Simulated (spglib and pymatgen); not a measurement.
```
CELL_PARAMETERS angstrom
      6.14372     0.00000     0.00000
      0.81824     6.13008     0.00000
      1.20476     1.60202     7.19610
ATOMIC_POSITIONS crystal
  Cd 0.27060 0.93550 0.44110
  Cd 0.72940 0.06450 0.55890
  Cd 0.62530 0.23950 0.99850
  Cd 0.37470 0.76050 0.00150
  Cd 0.86750 0.55630 0.29420
  Cd 0.13250 0.44370 0.70580
  B  0.62050 0.56520 0.63860
  B  0.37950 0.43480 0.36140
  B  0.08820 0.16740 0.12700
  B  0.91180 0.83260 0.87300
  O  0.60830 0.75570 0.49700
  O  0.39170 0.24430 0.50300
  O  0.46270 0.52980 0.79430
  O  0.53730 0.47020 0.20570
  O  0.30790 0.07320 0.11830
  O  0.69210 0.92680 0.88170
  O  0.79380 0.40310 0.61520
  O  0.20620 0.59690 0.38480
  O  0.98870 0.25580 0.97200
  O  0.01130 0.74420 0.02800
  O  0.97680 0.17250 0.30290
  O  0.02320 0.82750 0.69710
```

Task: Convert this structure to an XYZ file.

Result: 
```xyz
22
Lattice="6.1437 0.0000 0.0000 0.8182 6.1301 0.0000 1.2048 1.6020 7.1961" Properties=species:S:1:pos:R:3 pbc="T T T"
Cd     2.9594     6.4413     3.1742
Cd     5.2073     1.2908     4.0219
Cd     5.2406     3.0678     7.1853
Cd     2.9261     4.6643     0.0108
Cd     6.1393     3.8815     2.1171
Cd     2.0274     3.8506     5.0790
B      5.0440     4.4878     4.5954
B      3.1227     3.2443     2.6007
B      0.8319     1.2296     0.9139
B      7.3349     6.5025     6.2822
O      4.9543     5.4287     3.5765
O      3.2124     2.3034     3.6196
O      4.2331     4.5202     5.7159
O      3.9336     3.2119     1.4802
O      2.0941     0.6382     0.8513
O      6.0727     7.0939     6.3448
O      5.9479     3.4566     4.4270
O      2.2188     4.2755     2.7691
O      7.4546     3.1252     6.9946
O      0.7121     4.6069     0.2015
O      6.5073     1.5427     2.1797
O      1.6595     6.1894     5.0164
```

Coordinates from mp-1192091 of the Materials Project (computed, not measured). Worked out with spglib and pymatgen to 0.01 Å.
